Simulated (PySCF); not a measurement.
SiH2I2, SMILES I[SiH2]I.

The structure is a stationary point at B3LYP-D3(BJ)/def2-SVP. The isomer is the one that the SMILES or the coordinates give; other isomers of the formula were not compared. The def2 effective core potentials stand for the cores of I; spin–orbit coupling is left out.

All values below come from PySCF 2.14.0 with TDDFT-PBE/def2-SVPD.

Vertical excitations. The molecule is in vacuum. State labels are in the subgroup C2v.

```
state  symmetry  energy (eV)  λ (nm)      f          main pairs
-----  --------  -----------  ------  -----  ------------------
S1           B2         4.39     282  0.004    HOMO−1→LUMO 99 %
S2           B1         4.46     278  0.057      HOMO→LUMO 97 %
S3           A2         4.47     278  0.000    HOMO−2→LUMO 99 %
S4           A1         4.72     263  0.002    HOMO−3→LUMO 98 %
S5           A1         5.17     240  0.016    HOMO→LUMO+1 97 %
S6           A2         5.25     236  0.000  HOMO−1→LUMO+1 98 %
S7           B2         5.33     233  0.012  HOMO−2→LUMO+1 99 %
S8           B1         5.63     220  0.020  HOMO−3→LUMO+1 92 %
S9           B1         6.08     204  0.044    HOMO→LUMO+2 95 %
S10          B2         6.21     200  0.019  HOMO−1→LUMO+2 99 %
T1           B1         3.95     314      0     HOMO→LUMO 100 %
T2           B2         4.10     302      0    HOMO−1→LUMO 99 %
T3           A2         4.19     296      0    HOMO−2→LUMO 99 %
T4           A1         4.39     282      0    HOMO−3→LUMO 99 %
```
Triplets are in the Tamm–Dancoff approximation, which puts them higher than full response would, so one can lie above its singlet here.
